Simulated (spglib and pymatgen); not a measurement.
HgF2: a form to analyse

Space group Pnma (No. 62); a = 5.9861 Å, b = 3.6620 Å, c = 7.1511 Å, α = 90.00°, β = 90.00°, γ = 90.00°

```json
[
 {"atom": "Hg", "site": "4c", "symmetry": ".m.", "x": "0.2436", "y": "0.7500", "z": "0.1111"},
 {"atom": "F", "site": "4c", "symmetry": ".m.", "x": "0.1416", "y": "0.7500", "z": "0.4227"},
 {"atom": "F", "site": "4c", "symmetry": ".m.", "x": "0.4817", "y": "0.2500", "z": "0.3340"}
]
```

Question: With the formal charges Hg +2, F -1, give the electrostatic site potentials and the Ewald energy per formula unit.

Answer: Ewald energy -29.90 eV per HgF2 (-2885 kJ/mol). Potentials: Hg (4c) -19.58 V, F (4c at 0.142, 0.750, 0.423) 10.58 V, F (4c at 0.482, 0.250, 0.334) 10.06 V (zero of potential: the cell average). This is the point-charge term alone, without repulsion, polarisation or covalency.

Structure: Materials Project mp-1102332, relaxed with DFT. Analysis: spglib and pymatgen, 0.01 Å.
